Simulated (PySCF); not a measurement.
Gas-phase reaction: 2 Na + Cl2 ⇌ 2 NaCl

Energies from PySCF, thermal terms from the rigid-rotor harmonic-oscillator model, ideal gas at 1 bar. 'Table' is the NASA 1993 thermochemical table (part measured, part estimated). † marks an energy on the PBE0/def2-TZVP geometry and frequencies. CCSD(T) freezes the core. Open shells (unrestricted): Na (multiplicity 2); the rest are closed-shell singlets. B3LYP is the form with VWN-RPA correlation. For Na the outer core is correlated in a valence basis, which is rough. CCSD(T) isn't extrapolated to the basis-set limit; its ΔH°(298 K) is -540.3 kJ in def2-SVP and -551.2 kJ in def2-TZVPP. The harmonic model lacks anharmonicity and excited electronic states, which grow with temperature; levels with a mode under 35 cm⁻¹ are left out.

log10 K (1 bar standard state):

```tsv
T (K)	table	B3LYP/def2-TZVP†	BLYP/def2-TZVP†	CCSD(T)/def2-TZVPP†
500	56.6	52.9	50.9	53.8
1000	26.4	24.5	23.5	25.0
1200	21.3	19.8	18.9	20.1
1600	15.0	13.8	13.2	14.1
2500	8.1	7.4	7.0	7.5
```
Ten kJ in ΔG° is worth 1.04 decades in K at 500 K and 0.21 at 2500 K.
